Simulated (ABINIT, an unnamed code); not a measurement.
# MgHCl (P3m1): zone-centre phonons, part 2 of 3

Aim: the zone-centre modes of MgHCl (P3m1).

ABINIT 10.8.3; DFT LDA, scalar-relativistic, plane waves, HGH norm-conserving pseudopotentials.

So far. Step 2 (Relaxation): The volume changes by -0.4 % from the cell with which this run began. Step 3 (Ground state): The cell stands at -0.57 GPa: the relaxation ran with a smoothed and higher cutoff and on another k mesh. The relaxed cell has a = 3.304, c = 4.717 Å (conventional setting).

The structure was built from a prototype and need not be the compound's stable phase.

## 5. Zone-centre response

The derivative of the wavefunctions by k comes first, since the response to a field is built on it; then the field and the displacements that symmetry doesn't supply are solved at q = 0.

It reads the wavefunctions written in step 3.

Input file dfpt_gamma.abi:

```
ndtset 2

# common to the responses
getwfk_filepath "gso_WFK"
kptopt 2
nqpt 1
qpt 0.0 0.0 0.0
asr 0
chneut 0

# d/dk
rfelfd1 2
rfdir1 1 1 1
iscf1 -3
tolwfr1 1.0d-20

# displacements, field
rfphon2 1
rfatpol2 1 3
rfdir2 1 1 1
rfelfd2 3
getddk2 1
tolvrs2 1.0d-10
prtwf2 0

# basis, mesh and filling
ecut 35.0
ixc 7
ngkpt 6 6 4
nshiftk 1
shiftk 0.0 0.0 0.5
istwfk *1
occopt 1
nband 5
nstep 100
diemac 9.0
prtebands 0
prtgsr 0
useylm 1

# cell and atoms
acell 6.244198746 6.244198746 8.914062224
rprim 
    1.0 0.0 0.0
    -0.5 0.8660254038 0.0
    0.0 0.0 1.0
ntypat 3
znucl 12 17 1
natom 3
typat 1 2 3
xred 
    0.0 0.0 -0.0562487140
    1/3 2/3 0.2662236244
    2/3 1/3 0.7900250896
pp_dirpath "./pseudo"
pseudos "Mg.hgh, Cl.hgh, H.hgh"
```

On the command line:

```bash
> OMP_NUM_THREADS=1 mpirun -n 4 abinit dfpt_gamma.abi > dfpt_gamma.log
```

Numbers of over 12 decimals in the logs are rounded to 6 here.

dfpt_gamma.abo, the main output file:

```text
[banners, grids, parts of the stress and lines that vanish by symmetry left out]
- input  file    -> dfpt_gamma.abi
- output file    -> dfpt_gamma.abo
- root for input  files -> dfpt_gammai
[...]
DATASET    1 : space group P3 m 1 (#156); Bravais hP (primitive hexag.)
[...]
nfft =       62208          nkpt =          72
[...]
DATASET    2 : space group P3 m 1 (#156); Bravais hP (primitive hexag.)
[...]
nfft =       62208          nkpt =          72
[...]
== DATASET  1 ==================================================================
[...]
cutoff_energies: {ecut:  35.0, pawecutdg:  -1.0, }
[...]
Exchange-correlation functional for the present dataset will be:
  LDA: Perdew-Wang 92 LSD fit to Ceperley-Alder data - ixc=7
[...]
-  1.00000   1.00000     10605                znucl, zion, pspdat
[...]
Perturbation : derivative vs k along direction   1
[...]
-ETOT  1  -12.560809874208     -1.256E+01 7.504E-02 0.000E+00
 ETOT  2  -12.583328245993     -2.252E-02 1.635E-04 0.000E+00
 ETOT  3  -12.583397680717     -6.943E-05 6.159E-07 0.000E+00
 ETOT  4  -12.583397937288     -2.566E-07 2.123E-09 0.000E+00
 ETOT  5  -12.583397938339     -1.050E-09 9.538E-12 0.000E+00
[...]
At SCF step   10   max residual=  9.98E-21 < tolwfr=  1.00E-20 =>converged.
[...]
Perturbation : derivative vs k along direction   2
[...]
-ETOT  1  -12.560824453384     -1.256E+01 7.504E-02 0.000E+00
[...]
At SCF step   10   max residual=  9.98E-21 < tolwfr=  1.00E-20 =>converged.
[...]
Perturbation : derivative vs k along direction   3
[...]
-ETOT  1  -4.614385     -4.614E+00 2.587E-02 0.000E+00
[...]
At SCF step   10   max residual=  9.96E-21 < tolwfr=  1.00E-20 =>converged.
[...]
1        1       1.9694697411    0.0000000000
     1        2      -0.6822443311    0.0000000000
     1        3       0.0000000000    0.0000000000
     2        1      -0.6822443311    0.0000000000
     2        2       1.1816818447   -0.0000000000
     2        3       0.0000000000    0.0000000000
     3        1       0.0000000000    0.0000000000
     3        2       0.0000000000    0.0000000000
     3        3       1.1578698960    0.0000000000
[...]
== DATASET  2 ==================================================================
[...]
cutoff_energies: {ecut:  35.0, pawecutdg:  -1.0, }
[...]
Exchange-correlation functional for the present dataset will be:
  LDA: Perdew-Wang 92 LSD fit to Ceperley-Alder data - ixc=7
[...]
Perturbation : displacement of atom   1   along direction   1
[...]
-ETOT  1   1.444641     -4.864E+00 9.250E-03 5.752E+02
[...]
At SCF step    9       vres2   =  6.70E-12 < tolvrs=  1.00E-10 =>converged.
[...]
Perturbation : displacement of atom   1   along direction   3
[...]
-ETOT  1   8.541153     -9.053E+00 2.768E-02 3.179E+04
[...]
At SCF step   12       vres2   =  2.19E-12 < tolvrs=  1.00E-10 =>converged.
[...]
Perturbation : displacement of atom   2   along direction   1
[...]
-ETOT  1   121.79389801409     -3.182E+02 3.149E+00 3.104E+05
[...]
At SCF step   10       vres2   =  1.11E-11 < tolvrs=  1.00E-10 =>converged.
[...]
Perturbation : displacement of atom   2   along direction   3
[...]
-ETOT  1   915.56678688214     -7.982E+01 7.839E+00 5.229E+06
[...]
At SCF step   13       vres2   =  1.80E-12 < tolvrs=  1.00E-10 =>converged.
[...]
Perturbation : displacement of atom   3   along direction   1
[...]
-ETOT  1   2.203320     -4.353E+01 2.170E-01 4.602E+03
[...]
At SCF step   10       vres2   =  2.21E-12 < tolvrs=  1.00E-10 =>converged.
[...]
Perturbation : displacement of atom   3   along direction   3
[...]
-ETOT  1   12.935665896055     -7.886E+01 2.370E-01 8.073E+04
[...]
At SCF step   12       vres2   =  2.50E-11 < tolvrs=  1.00E-10 =>converged.
[...]
Perturbation : homogeneous electric field along direction   1
[...]
-ETOT  1  -83.802013994627     -8.380E+01 1.020E+00 1.683E+04
[...]
At SCF step   11       vres2   =  1.64E-11 < tolvrs=  1.00E-10 =>converged.
[...]
Perturbation : homogeneous electric field along direction   3
[...]
-ETOT  1  -22.927257858738     -2.293E+01 3.469E-01 3.829E+04
[...]
ETOT 11  -29.550879345009     -6.501E-13 3.214E-15 1.043E-10
 ETOT 12  -29.550879345009     -3.553E-14 3.749E-17 2.082E-12
 At SCF step   12       vres2   =  2.08E-12 < tolvrs=  1.00E-10 =>converged.
[...]
Dielectric tensor, in cartesian coordinates,
[...]
1    5   1    5         3.7886979637        -0.0000000000
   1    5   2    5        -0.0000000000        -0.0000000000
   1    5   3    5        -0.0000000000        -0.0000000000
   2    5   1    5        -0.0000000000        -0.0000000000
   2    5   2    5         3.7886979638        -0.0000000000
   2    5   3    5        -0.0000000000        -0.0000000000
   3    5   1    5        -0.0000000000        -0.0000000000
   3    5   2    5        -0.0000000000        -0.0000000000
   3    5   3    5         3.4832024592        -0.0000000000
  Effective charges, in cartesian coordinates,
[...]
1    1   1    5         2.1518573173         0.0000000000
   2    1   1    5         0.0000000000         0.0000000000
   3    1   1    5         0.0000000000         0.0000000000
   1    2   1    5        -1.1568710898         0.0000000000
   2    2   1    5         0.0000000000         0.0000000000
[...]
Effective charges, in cartesian coordinates,
[...]
2    5   1    3         0.0000000000         0.0000000000
   3    5   1    3         0.0000000000         0.0000000000
   1    5   2    3         0.0000000000         0.0000000000
   2    5   2    3        -1.0089905032         0.0000000000
   3    5   2    3         0.0000000000         0.0000000000
   1    5   3    3         0.0000000000         0.0000000000
   2    5   3    3         0.0000000000         0.0000000000
   3    5   3    3        -0.5974260372         0.0000000000
  Phonon wavevector (reduced coordinates) :  0.00000  0.00000  0.00000
 Phonon energies in Hartree :
[...]
Phonon frequencies in cm-1    :
- -1.883915E+00  3.581309E+00  3.581309E+00  2.164334E+02  2.164334E+02
-  3.029423E+02  7.832851E+02  7.832851E+02  8.772035E+02
  Phonon at Gamma, with non-analyticity in the
[...]
Phonon energies in Hartree :
[...]
Phonon frequencies in cm-1    :
- -1.883915E+00  3.581309E+00  3.629032E+00  2.164334E+02  2.737938E+02
-  3.029423E+02  7.832851E+02  8.772035E+02  9.726213E+02
  Phonon at Gamma, with non-analyticity in the
[...]
Phonon energies in Hartree :
[...]
Phonon frequencies in cm-1    :
- -1.883915E+00  3.581309E+00  3.629032E+00  2.164334E+02  2.737938E+02
-  3.029423E+02  7.832851E+02  8.772035E+02  9.726213E+02
  Phonon at Gamma, with non-analyticity in the
[...]
Phonon energies in Hartree :
[...]
Phonon frequencies in cm-1    :
- -1.881739E+00  3.581309E+00  3.581309E+00  2.164334E+02  2.164334E+02
-  3.661042E+02  7.832851E+02  7.832851E+02  9.449952E+02
[...]
fcart2     0.0000000000E+00  0.0000000000E+00  0.0000000000E+00
           strten2     0.0000000000E+00  0.0000000000E+00  0.0000000000E+00
================================================================================
```

Read from the output:

- miss of the charge sum rule: 0.01400 e
- largest acoustic frequency at the zone centre before the sum rule: 3.58 cm⁻¹
- highest optical zone-centre mode (no LO-TO term): 877.2 cm⁻¹
- lowest optical zone-centre mode: 216.4 cm⁻¹
- mean high-frequency dielectric constant: 3.687
- largest Born charge in size (third of the trace): 2.027 e

Born charge (rows field, columns displacement), before the sum rule (e), principal values of the symmetric part by kind of site:

```
atom  atoms with these values    low  middle   high   mean
 Mg1                        1   1.78    2.15   2.15   2.03
 Cl2                        1  -1.18   -1.16  -1.16  -1.17
  H3                        1  -1.01   -1.01  -0.60  -0.87
```

In full for Mg1:

```
2.15 0.00 0.00
0.00 2.15 0.00
0.00 0.00 1.78
```

High-frequency dielectric tensor:

```
3.79 0.00 0.00
0.00 3.79 0.00
0.00 0.00 3.48
```

The acoustic modes at Γ come out as far as 3.6 cm⁻¹ from zero, where they should vanish, a small numerical error; the Born charges miss their sum rule by 0.014 e, which is good.

## 6. Modes with the sum rule

anaddb reads the merged derivatives, imposes the acoustic sum rule and charge neutrality, and adds the LO-TO term along chosen directions.

Input file anaddb.abi:

```
ddb_filepath "gamma_DDB"
output_file "anaddb.abo"
outdata_prefix "anaddb"
asr 1
chneut 1
enunit 2
eivec 1
nph1l 1
qph1l 0.0 0.0 0.0 1.0
dieflag 1
nph2l 3
qph2l 
    1.0 0.0 0.0 0.0
    0.0 0.0 1.0 0.0
    1.0 1.0 1.0 0.0
```

Input file mrgddb.in:

```
gamma_DDB
merged
2
dfpt_gammao_DS2_DDB
gso_DDB
```

On the command line:

```bash
> mrgddb < mrgddb.in > mrgddb.log
> OMP_NUM_THREADS=1 anaddb anaddb.abi > anaddb.log
```

anaddb.abo, the main output file:

```text
[banners, grids, parts of the stress and lines that vanish by symmetry left out]
-outvars_anaddb: echo values of input variables ----------------------

 Flags :
[...]
Dielectric Tensor and Effective Charges
[...]
Effective charge tensors after
[...]
Phonon wavevector (reduced coordinates) :  0.00000  0.00000  0.00000
 Phonon energies in Hartree :
[...]
Phonon energies in meV     :
-  0.000000E+00  0.000000E+00  0.000000E+00  2.683172E+01  2.683172E+01
-  3.756058E+01  9.711498E+01  9.711498E+01  1.087594E+02
 Phonon frequencies in cm-1    :
-  0.000000E+00  0.000000E+00  0.000000E+00  2.164124E+02  2.164124E+02
-  3.029465E+02  7.832852E+02  7.832852E+02  8.772038E+02
 Phonon frequencies in Thz     :
-  0.000000E+00  0.000000E+00  0.000000E+00  6.487881E+00  6.487881E+00
-  9.082108E+00  2.348230E+01  2.348230E+01  2.629791E+01
 Phonon energies in Kelvin  :
-  0.000000E+00  0.000000E+00  0.000000E+00  3.113692E+02  3.113692E+02
-  4.358724E+02  1.126973E+03  1.126973E+03  1.262101E+03
[...]
-  1  0.00000000E+00  2.64646288E-07  3.00462954E-03
-     0.00000000E+00  0.00000000E+00  0.00000000E+00
-  2  0.00000000E+00  2.64646330E-07  3.00462925E-03
-     0.00000000E+00  0.00000000E+00  0.00000000E+00
-  3  0.00000000E+00  2.64646360E-07  3.00463008E-03
-     0.00000000E+00  0.00000000E+00  0.00000000E+00
[...]
-  1  0.00000000E+00  3.00462909E-03 -2.64646330E-07
-     0.00000000E+00  0.00000000E+00  0.00000000E+00
-  2  0.00000000E+00  3.00462956E-03 -2.64646304E-07
-     0.00000000E+00  0.00000000E+00  0.00000000E+00
-  3  0.00000000E+00  3.00462990E-03 -2.64646378E-07
-     0.00000000E+00  0.00000000E+00  0.00000000E+00
[...]
-  1  3.00462910E-03  0.00000000E+00  0.00000000E+00
-     0.00000000E+00  0.00000000E+00  0.00000000E+00
-  2  3.00462957E-03  0.00000000E+00  0.00000000E+00
-     0.00000000E+00  0.00000000E+00  0.00000000E+00
-  3  3.00462991E-03  0.00000000E+00  0.00000000E+00
-     0.00000000E+00  0.00000000E+00  0.00000000E+00
[...]
-  1  0.00000000E+00 -3.62509778E-03  0.00000000E+00
-     0.00000000E+00  0.00000000E+00  0.00000000E+00
[...]
-     0.00000000E+00  0.00000000E+00  0.00000000E+00
[...]
-     0.00000000E+00  0.00000000E+00  0.00000000E+00
[...]
-     0.00000000E+00  0.00000000E+00  0.00000000E+00
[...]
-     0.00000000E+00  0.00000000E+00  0.00000000E+00
[...]
-     1         -0.000000    -0.000000     0.000000     0.000000
-     2         -0.000000    -0.000000    -0.000000     0.000000
-     3         -0.000000     0.000000    -0.000000     0.000000
-     4          0.000001    -1.960674     0.000000     1.960674
-     5          1.960674     0.000001    -0.000000     1.960674
[...]
-     7          0.000000     1.052002    -0.000000     1.052002
-     8          1.052002    -0.000000    -0.000000     1.052002
[...]
-   1     Real    0.0000E+00  0.0000E+00  0.0000E+00  0.0000E+00  0.0000E+00  0.0000E+00  0.0000E+00
[...]
-   2     Real    0.0000E+00  0.0000E+00  0.0000E+00  0.0000E+00  0.0000E+00  0.0000E+00  0.0000E+00
[...]
-   3     Real    0.0000E+00  0.0000E+00  0.0000E+00  0.0000E+00  0.0000E+00  0.0000E+00  0.0000E+00
[...]
-   4     Real    0.0000E+00  8.4280E-05  0.0000E+00 -6.1866E-11  0.0000E+00  0.0000E+00  8.4280E-05
[...]
-   5     Real    8.4280E-05  0.0000E+00  0.0000E+00  6.1866E-11  0.0000E+00  0.0000E+00  8.4280E-05
[...]
-   7     Real    0.0000E+00  5.9020E-04  0.0000E+00  5.9628E-11  0.0000E+00  0.0000E+00  5.9020E-04
[...]
-   8     Real    5.9020E-04  0.0000E+00  0.0000E+00 -5.9628E-11  0.0000E+00  0.0000E+00  5.9020E-04
[...]
Phonon at Gamma, with non-analyticity in the
[...]
Phonon energies in Hartree :
[...]
Phonon energies in meV     :
-  0.000000E+00  0.000000E+00  0.000000E+00  2.683172E+01  3.398048E+01
[...]
Phonon frequencies in cm-1    :
-  0.000000E+00  0.000000E+00  0.000000E+00  2.164124E+02  2.740711E+02
[...]
Phonon frequencies in Thz     :
-  0.000000E+00  0.000000E+00  0.000000E+00  6.487881E+00  8.216444E+00
[...]
Phonon energies in Kelvin  :
-  0.000000E+00  0.000000E+00  0.000000E+00  3.113692E+02  3.943271E+02
[...]
Phonon at Gamma, with non-analyticity in the
[...]
Phonon energies in Hartree :
[...]
Phonon energies in meV     :
-  0.000000E+00  0.000000E+00  0.000000E+00  2.683172E+01  2.683172E+01
[...]
Phonon frequencies in cm-1    :
-  0.000000E+00  0.000000E+00  0.000000E+00  2.164124E+02  2.164124E+02
[...]
Phonon frequencies in Thz     :
-  0.000000E+00  0.000000E+00  0.000000E+00  6.487881E+00  6.487881E+00
[...]
Phonon energies in Kelvin  :
-  0.000000E+00  0.000000E+00  0.000000E+00  3.113692E+02  3.113692E+02
[...]
Phonon at Gamma, with non-analyticity in the
[...]
Phonon energies in Hartree :
[...]
Phonon energies in meV     :
-  0.000000E+00  0.000000E+00  0.000000E+00  2.683172E+01  3.095819E+01
[...]
Phonon frequencies in cm-1    :
-  0.000000E+00  0.000000E+00  0.000000E+00  2.164124E+02  2.496946E+02
[...]
Phonon frequencies in Thz     :
-  0.000000E+00  0.000000E+00  0.000000E+00  6.487881E+00  7.485656E+00
[...]
Phonon energies in Kelvin  :
-  0.000000E+00  0.000000E+00  0.000000E+00  3.113692E+02  3.592548E+02
[...]
-  2  0.00000000E+00 -5.94987712E-07 -3.00462920E-03
-     0.00000000E+00  0.00000000E+00  0.00000000E+00
-  3  0.00000000E+00 -5.94988026E-07 -3.00463004E-03
-     0.00000000E+00  0.00000000E+00  0.00000000E+00
[...]
-  1  1.09819385E-06 -3.00462892E-03  5.94945074E-07
-     0.00000000E+00  0.00000000E+00  0.00000000E+00
-  2  1.09833067E-06 -3.00462926E-03  5.95015038E-07
-     0.00000000E+00  0.00000000E+00  0.00000000E+00
-  3  1.09834468E-06 -3.00462959E-03  5.95031956E-07
-     0.00000000E+00  0.00000000E+00  0.00000000E+00
[...]
-  1  3.00462898E-03  1.09835869E-06  0.00000000E+00
-     0.00000000E+00  0.00000000E+00  0.00000000E+00
-  2  3.00462932E-03  1.09822212E-06  0.00000000E+00
-     0.00000000E+00  0.00000000E+00  0.00000000E+00
-  3  3.00462964E-03  1.09820834E-06  0.00000000E+00
-     0.00000000E+00  0.00000000E+00  0.00000000E+00
[...]
Direction                     Dielectric constant
[...]
0.00000   0.00000   1.00000      5.90312944
   1.00000   1.00000   1.00000      8.19582359
-
```

This step gave:

* mean static dielectric constant: 8.196
* highest mode moved by the LO-TO term: 971.2 cm⁻¹

No LO-TO term; unit eigenvectors of the mass-weighted matrix, from anaddb's displacements. Modes at Γ, with each element's share of the kinetic energy:

```
mode  frequency (cm⁻¹)  Mg %  Cl %  H %
   1               0.0    40    58    2
   2               0.0    40    58    2
   3               0.0    40    58    2
   4             216.4    58    41    0
   5             216.4    58    41    0
   6             302.9    59    41    0
   7             783.3     2     0   98
   8             783.3     2     0   98
   9             877.2     1     1   98
```

Displacements in mode 5 (216.4 cm⁻¹), the largest set to 1:
```
Mg1  1.00  0.00  0.00
Cl2 -0.70  0.00  0.00
H3   0.43  0.00  0.00
```

Displacements in mode 8 (783.3 cm⁻¹), the largest set to 1:
```
Mg1  0.03  0.00  0.00
Cl2  0.01  0.00  0.00
H3  -1.00  0.00  0.00
```

Static dielectric tensor (ions relaxed, fixed cell):

```
9.34 0.00 0.00
0.00 9.34 0.00
0.00 0.00 5.90
```

The rule moves no optical mode by more than 0.1 cm⁻¹.

(Continued in part 3 of 3.)

[Host names and launcher messages were left out of these logs when they were recorded.]

[Logs are printed without paths, hosts, clocks, repeated set-up lines and the standing remarks that a program may print on its own settings, such as how far it seeks lower states.]

[Hosts, paths, dates, database ids (printed as entryN), source tags and the programs' standing remarks are cut or masked in the printed files.]
